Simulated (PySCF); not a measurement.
Gas-phase reaction: 3 C4H10 (isobutane) = 4 C3H6 (propylene) + 6 H

Computed with PySCF (xtb for GFN2) and rigid-rotor harmonic-oscillator thermochemistry at 1 bar. Table values come from the NASA 1993 polynomials. † marks an energy on the PBE0/def2-TZVP geometry and frequencies; other levels use their own. 6-31G* has spherical d functions here. Open shells (unrestricted): H (multiplicity 2); the rest are closed-shell singlets. GFN2 has no spin-polarisation term. B3LYP is the form with VWN-RPA correlation.

| level | ΔH°(298 K), kJ |
|---|---|
| table | 1791.8 |
| B3LYP/6-31G* | ___ |
| B3LYP/def2-TZVP† | 1728.6 |
| GFN2-xTB | 2122.5 |
| HF/6-31G* | ___ |
| PBE0/def2-SVP† | 1788.2 |
| r2SCAN/def2-TZVP† | ___ |

Task: Some entries are withheld; supply them.

Result: 
- B3LYP/6-31G*, ΔH°(298 K), kJ: 1794.2
- HF/6-31G*, ΔH°(298 K), kJ: 1459.4
- r2SCAN/def2-TZVP†, ΔH°(298 K), kJ: 1774.0
